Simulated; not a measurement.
# Y on Cu(110): change of the work function, part 4 of 4

How does Y on the hollow site change the work function of Cu(110) as the layer fills?

Plane-wave DFT, PBE, built-in PAW.

So far, work function, upper face (eV): step 2 (the clean slab) 4.43; step 3 (37 atoms, coverage 0.111 ML, cell 3x3) 3.17; step 4 (17 atoms, coverage 0.25 ML, cell 2x2) 2.47.

## (5) The covered slab, k-mesh 6×6×1, coverage 0.5 ML (continued)

Relaxation path:

```tsv
step	energy less that of the first step (eV)	largest force component (eV/Å)
1	0.0000	1.5802
2	-0.7251	1.4840
3	-1.3720	1.1173
4	-1.7124	0.4568
5	-1.8134	0.2874
6	-1.8306	0.0199
```

The run keeps the 8 symmetry operations that it works with, so distortions that break them were not tested.

The atoms that moved most (Å):

```tsv
atom	dx	dy	dz	length
Y18	0.000	0.000	-0.784	0.784
Y17	0.000	0.000	-0.784	0.784
Cu4	0.000	-0.040	0.034	0.052
Cu12	0.000	-0.040	0.034	0.052
Cu16	0.000	0.040	0.034	0.052
Cu8	0.000	0.040	0.034	0.052
Cu3	0.000	0.000	-0.052	0.052
Cu11	0.000	0.000	-0.052	0.052
```

The relaxed structure:

```xyz
18
Lattice="7.2200 0.0000 0.0000 0.0000 5.1053 0.0000 0.0000 0.0000 24.2674" Properties=species:S:1:pos:R:3
Cu    1.8050    1.2763    9.0000
Cu    0.0000    0.0000   10.2763
Cu    1.8050    1.2763   11.5766
Cu    0.0000   -0.0395   12.8292
Cu    1.8050    3.8290    9.0000
Cu    0.0000    2.5527   10.2763
Cu    1.8050    3.8290   11.5860
Cu    0.0000    2.5922   12.8292
Cu    5.4150    1.2763    9.0000
Cu    3.6100    0.0000   10.2763
Cu    5.4150    1.2763   11.5766
Cu    3.6100   -0.0395   12.8292
Cu    5.4150    3.8290    9.0000
Cu    3.6100    2.5527   10.2763
Cu    5.4150    3.8290   11.5860
Cu    3.6100    2.5922   12.8292
Y     1.8050    1.2763   14.4836
Y     5.4150    1.2763   14.4836
```

The density of states has structure finer than the step of the table below, so its rows give means over 0.25 eV, whole bins alone (the curve runs from -8 to 1.98 eV). Peaks (eV: height): -3.070: 92.7, -3.010: 80.1, -2.890: 81.7, -2.620: 82.2, -2.380: 82.5, -1.830: 83.3, -1.620: 87.5.

The density of states by energy, zero at the Fermi level; means over each step:

```tsv
energy (eV)	density of states (states/eV a cell)
-7.75	1.63
-7.50	1.58
-7.25	1.68
-7.00	1.75
-6.75	2.12
-6.50	1.80
-6.25	1.49
-6.00	2.42
-5.75	5.29
-5.50	4.21
-5.25	5.98
-5.00	6.74
-4.75	10.2
-4.50	21.3
-4.25	24.1
-4.00	34.0
-3.75	39.0
-3.50	38.6
-3.25	54.3
-3.00	68.0
-2.75	54.3
-2.50	63.8
-2.25	58.1
-2.00	63.0
-1.75	67.9
-1.50	46.3
-1.25	11.7
-1.00	8.79
-0.75	6.18
-0.50	8.34
-0.25	8.09
0.00	10.9
0.25	8.77
0.50	12.6
0.75	11.8
1.00	9.20
1.25	11.9
1.50	8.22
1.75	11.7
```

The relaxation took 6 steps and lowered the energy by 1.8 eV; the largest force on the free atoms ends at 0.020 eV/Å.

The covered face has 2.82 eV, -1.61 eV against the clean one; the bare back face has moved by -0.15 eV, a measure of how thin the slab is.

## (6) Adsorbate added, k-mesh 12×12×1, coverage 1 ML

System of this step: YCu4 (Y/Cu(110)). The cell holds 5 atoms: 4 Cu and 1 Y. Cell: a = 3.610 Å, b = 2.553 Å, c = 24.267 Å, α = 90.0°, β = 90.0°, γ = 90.0°. Vacuum lies along c.

Another coverage, to see how the dipoles act on each other as their distance changes.

input.yaml

```yaml
crystal:
  lattice:
    - [3.61, 0.0, 0.0]
    - [0.0, 2.5526554801, 0.0]
    - [0.0, 0.0, 24.2674481346]
  atoms:
    - { symbol: Cu, position: [0.5, 0.5, 0.3708671777] }
    - { symbol: Cu, position: [0.0, 0.0, 0.4234614074] }
    - { symbol: Cu, position: [0.5, 0.5, 0.4791890604] }
    - { symbol: Cu, position: [0.0, 0.0, 0.5272511853] }
    - { symbol: "Y", position: [0.5, 0.5, 0.6291328223] }
kpoints:
  mp_grid: { grid: [12, 12, 1] }
hamiltonian:
  xc: pbe
scf:
  occupations: { method: fermi_dirac, width: 0.1 }
  convergence: { dr2_threshold: 1.0e-08 }
efield:
  axis: 3
  dipole_correction: true
  ramp_position: 0.97
  ramp_width: 0.06
relax:
  f_tol: 0.02
  max_steps: 60
  constraints: [{ sites: [0, 1] }]
output:
  write_potential: true
  write_density: true
  volumetric_format: npy
```

Launch:

```sh
$ dft run input.yaml --threads 4 --pin off --max-ram 16384MiB --backend cpu --events-out ev --progress --plain --runs-dir out
```

Numbers of over 12 decimals in the logs are rounded to 6 here.

Log:

```text
[...]
Crystal: 5 atoms, lattice volume = 223.627 Å³
Basis set: ecut = 420 eV, 4397 PW (Γ), exchange–correlation on 50×36×360 points (8 copies of the dense FFT grid, shifted against one another)
Bands: 53, of which v1, the nominal top of the filled ones, is band 44 counted from 1 (43 counted from 0)
Symmetry: 4 space group operations
[...]
--- Relaxed structure (5 steps of the walk, 5 accepted, 0 SCFs on fresh bases) ---
  F+E_penalty+E_count = -30347.01725768 eV   max|allowed force component| = 8.427e-3 eV/Å
  atoms:
    - { symbol: Cu, position: [0.5, 0.5, 0.370867] }
    - { symbol: Cu, position: [0.0, 0.0, 0.423461] }
    - { symbol: Cu, position: [0.5, 0.5, 0.477114] }
    - { symbol: Cu, position: [1.427402637184963e-18, 0.0, 0.528526] }
    - { symbol: Y, position: [0.5, 0.5, 0.606150] }
[key lines of the parts left out:]
SCF converged after 10 iterations
Free energy (F): -30347.017258 eV
Fermi energy:    2.326400 eV
Dipole field:    D = 0.025754 V/Å  (p = 0.031828 e·Å, saw-weighted, corrected)
Work function:   Φ+ = 3.6834 eV   Φ− = 4.3084 eV
```

Wall time 1.7 min (4 threads of Arm Neoverse V2, shared host); peak memory 0.8 GiB.

Relaxation path:

```tsv
step	energy less that of the first step (eV)	largest force component (eV/Å)
1	0.0000	0.9961
2	-0.2096	0.6941
3	-0.3224	0.2402
4	-0.3464	0.0351
5	-0.3466	0.0084
```

The run keeps the 4 symmetry operations that it works with, so distortions that break them were not tested.

The atoms that moved most (Å):

```tsv
atom	dx	dy	dz	length
Y5	0.000	0.000	-0.558	0.558
Cu3	0.000	0.000	-0.050	0.050
Cu4	0.000	0.000	0.031	0.031
```

The relaxed structure:

```xyz
5
Lattice="3.6100 0.0000 0.0000 0.0000 2.5527 0.0000 0.0000 0.0000 24.2674" Properties=species:S:1:pos:R:3
Cu    1.8050    1.2763    9.0000
Cu    0.0000    0.0000   10.2763
Cu    1.8050    1.2763   11.5783
Cu    0.0000    0.0000   12.8260
Y     1.8050    1.2763   14.7097
```

The relaxation took 5 steps and lowered the energy by 0.35 eV; the largest force on the free atoms ends at 0.0084 eV/Å.

The covered face has 3.68 eV, -0.75 eV against the clean one; the bare back face has moved by -0.12 eV, a measure of how thin the slab is.

## (7) Work function against coverage

This step: plane-wave DFT, PBE, built-in PAW; work function against coverage.

The runs are now put side by side.

This step gave:

- work function of the clean face: 4.434 eV
- largest change of the work function: -1.968 eV

Table of work function of the covered face by coverage:

```tsv
coverage (adsorbates/nm²)	work function of the covered face (eV)
0.00	4.43
1.21	3.17
2.71	2.47
5.43	2.82
10.85	3.68
```

The dipole per adsorbate comes from the change of the cell's dipole. Coverage, by row:

```tsv
coverage (1/nm²)	coverage (ML)	work function (eV)	change (eV)	dipole per adsorbate, positive end outwards (debye)	mean height of the added atoms over the highest substrate atom (Å)
1.206	0.1111	3.169	-1.265	2.749	1.503
2.713	0.25	2.466	-1.968	1.884	1.433
5.426	0.5	2.82	-1.614	0.717	1.654
10.85	1	3.683	-0.7506	0.155	1.884
```

## (8) Summary of results

| Item | Value |
| --- | --- |
| work function of the clean face | 4.43 eV |
| work function at 0.11 ML | 3.17 eV |
| work function at 0.25 ML | 2.47 eV |
| work function at 0.5 ML | 2.82 eV |
| work function at 1 ML | 3.68 eV |
| dipole per adsorbate at 0.11 ML, positive end outwards | 2.75 D |

In words: Y lowers the work function of Cu(110) at the lowest coverage, by 1.26 eV: the adsorbate layer has its positive end outwards. The dipole per adsorbate falls from 2.75 to 0.15 D as the layer fills. Neighbouring dipoles depolarise each other, and heights and bonding change with coverage too. The work function passes a minimum near 0.25 ML among the coverages run and rises again. At the highest coverage the adsorbates are pressed to about 2.6 Å, closer than unbonded atoms of this kind usually come, so a real layer may not reach it. The slab has 4 layers, at the tabulated experimental lattice constant, one starting site was run, and quantum-size effects of a slab this thin can reach one or two tenths of an eV. The main runs have no spin polarisation; a magnetic state could lie lower and would change these results.

[Logs are printed without paths, hosts, clocks, repeated set-up lines and the standing remarks that a program may print on its own settings, such as how far it seeks lower states.]

[Hosts, paths, dates, database ids (printed as entryN), source tags and the programs' standing remarks are cut or masked in the printed files.]

[Maps of the electrostatic potential energy from the program leave out the sawtooth potential of an applied field or a dipole correction, so their vacuum need not be flat; planar profiles and work functions include it.]

[The density of states shown here was stored with 400 of the rows of the run's finer table, so its peaks can read low, often by over a quarter, or be missed, and its means over a window can be off by a tenth or more.]
